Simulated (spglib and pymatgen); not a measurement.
# EuHgPb structure problem

A powder of EuHgPb is hexagonal.

Simulated powder pattern, Cu Kα, λ = 1.54184 Å (kinematic, ideal powder, no thermal factors, no anomalous dispersion; the 18 strongest lines at most, above 1 %, up to 2θ = 90°):

```json
[
 {"2θ (°)": "22.19", "I/Imax (%)": "12"},
 {"2θ (°)": "23.24", "I/Imax (%)": "20"},
 {"2θ (°)": "30.31", "I/Imax (%)": "100"},
 {"2θ (°)": "35.70", "I/Imax (%)": "99"},
 {"2θ (°)": "39.58", "I/Imax (%)": "36"},
 {"2θ (°)": "42.43", "I/Imax (%)": "14"},
 {"2θ (°)": "47.51", "I/Imax (%)": "29"},
 {"2θ (°)": "54.35", "I/Imax (%)": "15"},
 {"2θ (°)": "58.94", "I/Imax (%)": "14"},
 {"2θ (°)": "60.82", "I/Imax (%)": "28"},
 {"2θ (°)": "61.67", "I/Imax (%)": "17"},
 {"2θ (°)": "64.13", "I/Imax (%)": "19"},
 {"2θ (°)": "66.74", "I/Imax (%)": "16"},
 {"2θ (°)": "73.35", "I/Imax (%)": "10"},
 {"2θ (°)": "75.61", "I/Imax (%)": "12"},
 {"2θ (°)": "83.58", "I/Imax (%)": "12"},
 {"2θ (°)": "84.33", "I/Imax (%)": "14"},
 {"2θ (°)": "88.90", "I/Imax (%)": "7.9"}
]
```

**Question.** Index the lines and give the lattice centring and cell parameters.

**Answer.** Centring P, a = b = 5.030 Å, c = 8.012 Å, α = β = 90.00°, γ = 120.00°. Lines: 22.19° (0002), 23.24° (1 0 -1 1), 30.31° (1 0 -1 2), 35.70° (1 1 -2 0), 39.58° (1 0 -1 3), 42.43° (1 1 -2 2), 47.51° (2 0 -2 2), 54.35° (2 0 -2 3), 58.94° (1 1 -2 4), 60.82° (2 1 -3 2), 61.67° (1 0 -1 5), 64.13° (3 0 -3 0), 66.74° (2 1 -3 3), 73.35° (2 0 -2 5), 75.61° (2 2 -4 0), 83.58° (3 1 -4 2), 84.33° (2 1 -3 5), 88.90° (3 1 -4 3). The structure behind the pattern has space group P6₃mc (No. 186); the lines alone need not fix it.

The structure is the DFT-relaxed one (GGA, GGA+U or r2SCAN) of Materials Project entry mp-1018698. (spglib and pymatgen; tolerance 0.01 Å.)
